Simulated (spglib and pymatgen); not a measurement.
Film: Sn2Pt, Fm-3m (No. 225), a = b = c = 6.4862 Å, α = β = γ = 90.00°.

Substrate: TiO2, P4₂/mnm (No. 136), a = b = 4.5998 Å, c = 2.9592 Å, α = β = γ = 90.00°; face (001).

How well do low-index faces of Sn2Pt match TiO2 (001)? Give a small common cell within about 3 % in length and 1 % in angle.

This is not unique; one that fits is lattice matching after Zur and McGill, cells up to 250 Å², about 3 % in length and 1 % in angle, strain as put on the film; geometry alone, chemistry at the interface ignored.

| film face | film meshes | substrate meshes | area (Å²) | side 1 (Å) | side 2 (Å) | angle (°) | strain 1 (%) | strain 2 (%) |
|---|---|---|---|---|---|---|---|---|
| (001) | 1 | 1 | 21.2 | 4.60 | 4.60 | 90.0 | +0.3 | +0.3 |
| (110) | 5 | 7 | 148.1 | 4.60 | 32.20 | 90.0 | +0.3 | -0.7 |
| (111) | 8 | 7 | 148.1 | 4.60 | 32.20 | 90.0 | +0.3 | +1.3 |
| (211) | 2 | 5 | 105.8 | 4.60 | 23.00 | 90.0 | +0.3 | +2.4 |

TiO2: Coordinates from mp-2657 of the Materials Project (computed, not measured).

Coordinates from mp-19962 of the Materials Project (computed, not measured). Analysis: spglib and pymatgen, 0.01 Å.
